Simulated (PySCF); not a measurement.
Gas-phase reaction: 2 SiH2Cl + SiCl2 + 2 HCl ⇌ 3 SiH2Cl2

Computed with PySCF and rigid-rotor harmonic-oscillator thermochemistry at 1 bar. † marks an energy on the PBE0/def2-TZVP geometry and frequencies; other levels use their own. CCSD(T) freezes the core. Open shells (unrestricted): SiH2Cl (multiplicity 2); the rest are closed-shell singlets. SiH2Cl: computed as isolated molecules; such fragments, hydroxides, amides, oligomers or adducts are transient or little studied in the gas. CCSD(T) isn't extrapolated to the basis-set limit.

M06-2X/def2-TZVP† gives ΔH°(298 K) = -640 kJ.

What do PBE/def2-SVP, CCSD(T)/def2-TZVPP†, LDA/def2-TZVP† give?

PBE/def2-SVP: -592 kJ; CCSD(T)/def2-TZVPP†: -635 kJ; LDA/def2-TZVP†: -664 kJ. For scale, ΔH°(298 K) is -640 kJ at this level, -655 kJ at ωB97M-V/def2-TZVP†, and runs from -718 to -563 kJ over the 20 levels computed.
